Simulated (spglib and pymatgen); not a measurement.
An unreduced description of a crystal follows.

```
LuZnSn
1.0
   13.99859    -7.42439     4.05040
   12.37432    -5.82579     7.81431
   11.29411    -9.88358     6.49968
Lu Sn Zn
4 4 4
Direct
  0.67055   0.12599   0.08821
  0.67055   0.87599   0.08821
  0.67055   0.62599   0.08821
  0.67055   0.37599   0.08821
  0.00388   0.07180   0.42154
  0.33722   0.90513   0.75488
  0.00388   0.34686   0.42154
  0.33722   0.18019   0.75488
  0.00388   0.62353   0.42154
  0.00388   0.79513   0.42154
  0.33722   0.45686   0.75488
  0.33722   0.62846   0.75488
```

### Question
Find the space group, the conventional cell and the occupied Wyckoff positions.

### Answer
Hexagonal, point group 6/mmm, Pearson symbol hP12; the primitive cell holds 12 atoms. Sites, in one of the equivalent choices of origin:

Space group P6₃/mmc (No. 194); a = 4.4001 Å, b = 4.4001 Å, c = 15.7521 Å, α = 90.00°, β = 90.00°, γ = 120.00°

| atom | site | symmetry | x | y | z |
|---|---|---|---|---|---|
| Lu | 2b | -6m2 | 0.0000 | 0.0000 | 0.2500 |
| Lu | 2a | -3m. | 0.0000 | 0.0000 | 0.0000 |
| Zn | 4f | 3m. | 0.3333 | 0.6667 | 0.1642 |
| Sn | 4f | 3m. | 0.6667 | 0.3333 | 0.1125 |

The structure is the DFT-relaxed one (GGA, GGA+U or r2SCAN) of Materials Project entry mp-1210661. Analysis: spglib and pymatgen, 0.01 Å.
